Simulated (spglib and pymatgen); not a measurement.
Space group P-3m1 (No. 164); a = b = 6.208 Å, c = 8.065 Å, α = β = 90.00°, γ = 120.00°

```json
[
 {"atom": "Rb", "site": "2d", "symmetry": "3m.", "x": "0.6667", "y": "0.3333", "z": "0.3409"},
 {"atom": "Rb", "site": "1a", "symmetry": "-3m.", "x": "0.0000", "y": "0.0000", "z": "0.0000"},
 {"atom": "Na", "site": "1b", "symmetry": "-3m.", "x": "0.0000", "y": "0.0000", "z": "0.5000"},
 {"atom": "Ru", "site": "2d", "symmetry": "3m.", "x": "0.3333", "y": "0.6667", "z": "0.2212"},
 {"atom": "O", "site": "6i", "symmetry": ".m.", "x": "0.1780", "y": "0.3560", "z": "0.3075"},
 {"atom": "O", "site": "2d", "symmetry": "3m.", "x": "0.3333", "y": "0.6667", "z": "0.0015"}
]
```

**Question.** Which reflections appear in the electron diffraction pattern down [011]?

**Answer.** one of each Friedel pair, out to 0.68 1/Å (kinematic intensities, thin crystal, no double diffraction; above 0.5 % of the strongest):

| hkl | g (1/Å) | d (Å) | I (%) |
|---|---|---|---|
| 100 | 0.186 | 5.376 | 4.2 |
| 1 -1 1 | 0.224 | 4.473 | 14 |
| 2 -1 1 | 0.345 | 2.897 | 2.1 |
| 1 1 -1 | 0.345 | 2.897 | 2.1 |
| 200 | 0.372 | 2.688 | 12 |
| 1 -2 2 | 0.407 | 2.460 | 0.9 |
| 0 2 -2 | 0.447 | 2.237 | 100 |
| 2 1 -1 | 0.508 | 1.970 | 3.3 |
| 3 -2 2 | 0.551 | 1.815 | 26 |
| 300 | 0.558 | 1.792 | 49 |
| 2 -3 3 | 0.617 | 1.621 | 3.4 |
| 1 -3 3 | 0.617 | 1.621 | 8.9 |
| 3 -3 3 | 0.671 | 1.491 | 2.8 |
| 0 3 -3 | 0.671 | 1.491 | 1.4 |
| 4 -1 1 | 0.682 | 1.466 | 2.9 |

Coordinates from mp-12046 of the Materials Project (computed, not measured). Analysis: spglib and pymatgen, 0.01 Å.
